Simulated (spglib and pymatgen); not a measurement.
**GdB₄Ru structure problem**

This cell was written in a non-standard basis with a shifted origin.

```cif
data_B16Gd4Ru4
_chemical_formula_sum 'B16 Gd4 Ru4'
_space_group_name_H-M_alt 'P 1'
_space_group_IT_number 1
_cell_length_a 11.57142
_cell_length_b 5.98370
_cell_length_c 12.11202
_cell_angle_alpha 90.000
_cell_angle_beta 162.817
_cell_angle_gamma 90.000
loop_
_space_group_symop_operation_xyz
  'x, y, z'
loop_
_atom_site_label
_atom_site_type_symbol
_atom_site_fract_x
_atom_site_fract_y
_atom_site_fract_z
_atom_site_occupancy
B1 B 0.57952 0.12249 0.13086 1
B2 B 0.95579 0.38969 0.13086 1
B3 B 0.57347 0.43345 0.13086 1
B4 B 0.94974 0.70065 0.13086 1
B5 B 0.79530 0.77453 0.13086 1
B6 B 0.23396 0.27453 0.13086 1
B7 B 0.07952 0.20065 0.13086 1
B8 B 0.44974 0.62249 0.13086 1
B9 B 0.07347 0.88969 0.13086 1
B10 B 0.81114 0.30046 0.13086 1
B11 B 0.21812 0.80046 0.13086 1
B12 B 0.45579 0.93345 0.13086 1
B13 B 0.31114 0.02268 0.13086 1
B14 B 0.29530 0.54861 0.13086 1
B15 B 0.73396 0.04861 0.13086 1
B16 B 0.71812 0.52268 0.13086 1
Gd1 Gd 0.91427 0.28185 0.63086 1
Gd2 Gd 0.61499 0.54129 0.63086 1
Gd3 Gd 0.11499 0.78185 0.63086 1
Gd4 Gd 0.41427 0.04129 0.63086 1
Ru1 Ru 0.67234 0.05188 0.63086 1
Ru2 Ru 0.17234 0.27126 0.63086 1
Ru3 Ru 0.85692 0.77126 0.63086 1
Ru4 Ru 0.35692 0.55188 0.63086 1
```

Find the space group, the conventional cell and the occupied Wyckoff positions.

Orthorhombic, point group mmm, Pearson symbol oP24; the primitive cell holds 24 atoms. Sites, in one of the equivalent choices of origin:

Space group Pbam (No. 55); a = 5.9837 Å, b = 11.5714 Å, c = 3.5781 Å, α = β = γ = 90.00°

| atom | site | symmetry | x | y | z |
|---|---|---|---|---|---|
| Gd | 4g | ..m | 0.1297 | 0.1496 | 0.0000 |
| B | 4h | ..m | 0.2891 | 0.3149 | 0.5000 |
| B | 4h | ..m | 0.3630 | 0.4693 | 0.5000 |
| B | 4h | ..m | 0.3889 | 0.0465 | 0.5000 |
| B | 4h | ..m | 0.4781 | 0.1912 | 0.5000 |
| Ru | 4g | ..m | 0.1403 | 0.4077 | 0.0000 |

Coordinates from mp-1192291 of the Materials Project (computed, not measured). By spglib and pymatgen, symprec 0.01 Å.
